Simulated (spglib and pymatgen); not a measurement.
# Nb2Al: one structure

Consider the following.

```
Nb2Al
1.0
    9.99224     0.00000     0.00000
    0.00000     9.99224     0.00000
    0.00000     0.00000     5.18378
Al Nb
10 20
Direct
  0.00000   0.00000   0.00000
  0.50000   0.50000   0.50000
  0.93293   0.26128   0.00000
  0.06707   0.73872   0.00000
  0.23872   0.43293   0.50000
  0.76128   0.56707   0.50000
  0.43293   0.23872   0.50000
  0.56707   0.76128   0.50000
  0.73872   0.06707   0.00000
  0.26128   0.93293   0.00000
  0.39650   0.39650   0.00000
  0.60350   0.60350   0.00000
  0.10350   0.89650   0.50000
  0.89650   0.10350   0.50000
  0.46478   0.12781   0.00000
  0.53522   0.87219   0.00000
  0.37219   0.96478   0.50000
  0.62781   0.03522   0.50000
  0.96478   0.37219   0.50000
  0.03522   0.62781   0.50000
  0.87219   0.53522   0.00000
  0.12781   0.46478   0.00000
  0.18142   0.18142   0.25245
  0.81858   0.81858   0.74755
  0.31858   0.68142   0.75245
  0.68142   0.31858   0.24755
  0.81858   0.81858   0.25245
  0.18142   0.18142   0.74755
  0.68142   0.31858   0.75245
  0.31858   0.68142   0.24755
```

Question: Reduce this cell to its standard setting and name the space group.

Answer: Tetragonal, point group 4/mmm, Pearson symbol tP30; the primitive cell holds 30 atoms. Sites, in one of the equivalent choices of origin:

Space group P4₂/mnm (No. 136); a = b = 9.992 Å, c = 5.184 Å, α = β = γ = 90.00°

```json
[
 {"atom": "Al", "site": "2a", "symmetry": "m.mm", "x": "0.0000", "y": "0.0000", "z": "0.0000"},
 {"atom": "Al", "site": "8i", "symmetry": "m..", "x": "0.0671", "y": "0.7387", "z": "0.0000"},
 {"atom": "Nb", "site": "4f", "symmetry": "m.2m", "x": "0.3965", "y": "0.3965", "z": "0.0000"},
 {"atom": "Nb", "site": "8i", "symmetry": "m..", "x": "0.1278", "y": "0.4648", "z": "0.0000"},
 {"atom": "Nb", "site": "8j", "symmetry": "..m", "x": "0.1814", "y": "0.1814", "z": "0.2525"}
]
```

Coordinates from mp-18427 of the Materials Project (computed, not measured). Worked out with spglib and pymatgen to 0.01 Å.
